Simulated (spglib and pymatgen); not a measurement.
Pr$_{3}$(CuSn)$_{4}$ in Immm

Space group Immm (No. 71); a = 4.593 Å, b = 7.018 Å, c = 15.125 Å, α = β = γ = 90.00°

```tsv
atom	site	symmetry	x	y	z
Pr	2d	mmm	0.0000	0.5000	0.0000
Pr	4i	mm2	0.0000	0.0000	0.1341
Cu	8l	m..	0.0000	0.1813	0.3330
Sn	4h	m2m	0.5000	0.1995	0.0000
Sn	4j	mm2	0.0000	0.5000	0.2165
```

Problem. Generate every atomic position in the conventional cell.

Solution. 22 atoms, in fractional coordinates:

```csv
atom,x,y,z
Pr,0.0000,0.5000,0.0000
Pr,0.5000,0.0000,0.5000
Pr,0.0000,0.0000,0.1341
Pr,0.0000,0.0000,0.8659
Pr,0.5000,0.5000,0.3659
Pr,0.5000,0.5000,0.6341
Cu,0.0000,0.1813,0.3330
Cu,0.0000,0.1813,0.6670
Cu,0.0000,0.8187,0.3330
Cu,0.0000,0.8187,0.6670
Cu,0.5000,0.3187,0.1670
Cu,0.5000,0.3187,0.8330
Cu,0.5000,0.6813,0.1670
Cu,0.5000,0.6813,0.8330
Sn,0.0000,0.3005,0.5000
Sn,0.0000,0.6995,0.5000
Sn,0.5000,0.1995,0.0000
Sn,0.5000,0.8005,0.0000
Sn,0.0000,0.5000,0.2165
Sn,0.0000,0.5000,0.7835
Sn,0.5000,0.0000,0.2835
Sn,0.5000,0.0000,0.7165
```

The structure is the DFT-relaxed one (GGA, GGA+U or r2SCAN) of Materials Project entry mp-975640. Analysis: spglib and pymatgen, 0.01 Å.
